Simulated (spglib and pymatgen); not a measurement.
LiMg$_{5}$ in P-62m

Space group P-62m (No. 189); a = 5.4730 Å, b = 5.4730 Å, c = 5.0700 Å, α = 90.00°, β = 90.00°, γ = 120.00°

```csv
atom,site,symmetry,x,y,z
Li,1b,-62m,0.0000,0.0000,0.5000
Mg,3f,m2m,0.3286,0.3286,0.0000
Mg,2d,-6..,0.3333,0.6667,0.5000
```

Q: How many optical modes are there at Γ, of which symmetry, and which show in IR and Raman spectra?

A: Point group -6m2, 6 atoms in the primitive cell, 18 modes. Γ = A1' + A2' + 5E' + A1'' + 3A2'' + E''. Acoustic: E' + A2''. IR active: 4E' + 2A2''. Raman active: A1' + 4E' + E''. Silent: A2' + A1''. (Labels as in phonopy's character tables, standard setting.)…

Q: Which tensor components does the point group allow?

A: 
- Point group = -6m2
- Centre of inversion = no
- Chiral (Sohncke) group = no
- Spontaneous polarisation = forbidden
- Dielectric tensor = 2 independent; non-zero ε11, ε22, ε33
- Piezoelectric tensor = 1 independent; non-zero d11, d12, d26
- Elastic tensor = 5 independent; non-zero C11, C12, C13, C22, C23, C33, C44, C55, C66

(Cartesian frame: a along x, b in the xy plane; Voigt indices.)

The structure is the DFT-relaxed one (GGA, GGA+U or r2SCAN) of Materials Project entry mp-1094558. By spglib and pymatgen, symprec 0.01 Å.
